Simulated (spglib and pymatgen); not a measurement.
# Nd2MnFe3Ge4: a form to analyse

```
Nd2MnFe3Ge4
1.0
    4.12414     0.00000     0.00000
    0.00000     4.12414     0.00000
    0.00000     0.00000    10.56219
Nd Mn Fe Ge
2 1 3 4
Direct
  0.50000   0.00000   0.74233
  0.00000   0.50000   0.25767
  0.50000   0.50000   0.00000
  0.00000   0.00000   0.50000
  0.00000   0.00000   0.00000
  0.50000   0.50000   0.50000
  0.00000   0.50000   0.86639
  0.50000   0.00000   0.13361
  0.50000   0.00000   0.38308
  0.00000   0.50000   0.61692
```

Question: Give the reciprocal lattice vectors (with 2π) and the volume of the Brillouin zone.

Answer: rows in 1/Å:
```
1.5235  0.0000  0.0000
0.0000  1.5235  0.0000
0.0000  0.0000  0.5949
```

Zone volume 1.381 Å⁻³.

Question: How many irreducible k-points remain of a Γ-centred 8×8×4 mesh, with time reversal?

Answer: 45 of 256.

Coordinates from mp-1220639 of the Materials Project (computed, not measured). Analysis: spglib and pymatgen, 0.01 Å.
